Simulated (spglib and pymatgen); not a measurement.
Space group Pnma (No. 62); a = 6.4585 Å, b = 3.9163 Å, c = 7.2994 Å, α = β = γ = 90.00°

```csv
atom,site,symmetry,x,y,z
Zr,4c,.m.,0.0198,0.2500,0.8212
P,4c,.m.,0.2781,0.2500,0.1225
Os,4c,.m.,0.1530,0.2500,0.4390
```

Question: Expand the sites to the full conventional cell.

Answer: 12 atoms, in fractional coordinates:

```tsv
atom	x	y	z
Zr	0.0198	0.2500	0.8212
Zr	0.4802	0.7500	0.3212
Zr	0.5198	0.2500	0.6788
Zr	0.9802	0.7500	0.1788
P	0.2219	0.7500	0.6225
P	0.2781	0.2500	0.1225
P	0.7219	0.7500	0.8775
P	0.7781	0.2500	0.3775
Os	0.1530	0.2500	0.4390
Os	0.3470	0.7500	0.9390
Os	0.6530	0.2500	0.0610
Os	0.8470	0.7500	0.5610
```

Structure: Materials Project mp-1102976, relaxed with DFT. By spglib and pymatgen, symprec 0.01 Å.
